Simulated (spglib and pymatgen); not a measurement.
Space group I4/mcm (No. 140); a = b = 7.626 Å, c = 10.902 Å, α = β = γ = 90.00°

| atom | site | symmetry | x | y | z |
|---|---|---|---|---|---|
| Cs | 4b | -42m | 0.0000 | 0.5000 | 0.2500 |
| Ca | 4c | 4/m.. | 0.0000 | 0.0000 | 0.0000 |
| Cl | 8h | m.2m | 0.2759 | 0.2241 | 0.0000 |
| Cl | 4a | 422 | 0.0000 | 0.0000 | 0.2500 |

Task: Which reflections appear in the electron diffraction pattern down [111]?

Result: one of each Friedel pair, out to 0.61 1/Å (kinematic intensities, thin crystal, no double diffraction; above 0.5 % of the strongest):

| hkl | g (1/Å) | d (Å) | I (%) |
|---|---|---|---|
| 1 1 -2 | 0.261 | 3.834 | 26 |
| 2 -1 -1 | 0.307 | 3.255 | 1.3 |
| 1 -2 1 | 0.307 | 3.255 | 1.3 |
| 2 0 -2 | 0.320 | 3.125 | 49 |
| 0 2 -2 | 0.320 | 3.125 | 49 |
| 2 -2 0 | 0.371 | 2.696 | 100 |
| 2 1 -3 | 0.402 | 2.487 | 0.9 |
| 1 2 -3 | 0.402 | 2.487 | 0.9 |
| 3 -1 -2 | 0.453 | 2.205 | 12 |
| 1 -3 2 | 0.453 | 2.205 | 12 |
| 3 -2 -1 | 0.482 | 2.076 | 0.5 |
| 2 -3 1 | 0.482 | 2.076 | 0.5 |
| 2 2 -4 | 0.522 | 1.917 | 53 |
| 4 -1 -3 | 0.607 | 1.648 | 1.4 |
| 1 -4 3 | 0.607 | 1.648 | 1.4 |

Coordinates from mp-1206863 of the Materials Project (computed, not measured). By spglib and pymatgen, symprec 0.01 Å.
